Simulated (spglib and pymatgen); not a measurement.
# Er$_{2}$InNi$_{2}$ structure problem

```cif
data_Er4In2Ni4
_chemical_formula_sum 'Er4 In2 Ni4'
_space_group_name_H-M_alt 'P4/mbm'
_space_group_IT_number 127
_space_group_name_Hall '-P 4 2ab'
_cell_length_a 7.32170
_cell_length_b 7.32170
_cell_length_c 3.47291
_cell_angle_alpha 90.000
_cell_angle_beta 90.000
_cell_angle_gamma 90.000
loop_
_atom_site_label
_atom_site_type_symbol
_atom_site_symmetry_multiplicity
_atom_site_Wyckoff_symbol
_atom_site_fract_x
_atom_site_fract_y
_atom_site_fract_z
_atom_site_occupancy
Er1 Er 4 h 0.32592 0.17408 0.50000 1
In1 In 2 a 0.00000 0.00000 0.00000 1
Ni1 Ni 4 g 0.11914 0.38086 0.00000 1
```

Q: Which lines does a powder of this crystal give with Co Kα radiation (λ = 1.79026 Å)?

A: Simulated powder pattern, Co Kα, λ = 1.79026 Å (kinematic, ideal powder, no thermal factors, no anomalous dispersion; the 30 strongest lines at most, above 1 %, up to 2θ = 90°):

```csv
2θ (°),I/Imax (%),hkl
28.31,3.1,(200)
29.87,2.2,(001)
31.73,25,(210)
36.16,11,(111)
40.46,15,(220)
41.62,55,(201)
44.14,100,(211)
45.49,45,(310)
52.31,5.4,(320)
58.55,1.5,(400)
60.54,16,(410)
61.41,1.3,(321)
62.06,14,(002)
62.49,5.9,(330)
66.29,4.1,(420)
67.12,1.4,(401)
68.96,19,(411)
70.79,18,(331)
71.39,5.9,(212)
76.74,4.9,(222)
80.24,18,(312)
82.35,1.4,(520)
84.84,13,(511)
85.42,2.6,(322)
87.51,2.5,(440)
89.99,9.7,(521)
```

The structure is the DFT-relaxed one (GGA, GGA+U or r2SCAN) of Materials Project entry mp-1079954. (spglib and pymatgen; tolerance 0.01 Å.)
